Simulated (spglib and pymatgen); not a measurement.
# KMn₃O₆: one structure

Space group C2/c (No. 15); a = 13.106 Å, b = 5.671 Å, c = 15.535 Å, α = γ = 90.00°, β = 92.09°

```
atom  site  symmetry       x       y       z
----  ----  --------  ------  ------  ------
K       8f         1  0.0098  0.3351  0.0994
Mn      8f         1  0.2513  0.1246  0.2498
Mn      8f         1  0.2622  0.3741  0.0805
Mn      8f         1  0.2566  0.1253  0.5810
O       8f         1  0.1872  0.3735  0.1840
O       8f         1  0.1854  0.1241  0.6847
O       8f         1  0.1630  0.1266  0.3739
O       8f         1  0.3386  0.1207  0.1252
O       8f         1  0.1778  0.6215  0.0287
O       8f         1  0.1772  0.1272  0.0296
```

Primitive lattice vectors (Å):
```
 6.5532  -2.8356   0.0000
 6.5532   2.8356   0.0000
-0.5675   0.0000  15.5242
```

Task: Give the reciprocal lattice vectors (with 2π) and the volume of the Brillouin zone.

Result: rows in 1/Å:
```
 0.4794  -1.1079   0.0175
 0.4794   1.1079   0.0175
 0.0000   0.0000   0.4047
```

Zone volume 0.4299 Å⁻³.

Task: How many irreducible k-points remain of a Γ-centred 10×10×4 mesh, with time reversal?

Result: 117 of 400.

Structure: Materials Project mp-1016190, relaxed with DFT. Analysis: spglib and pymatgen, 0.01 Å.
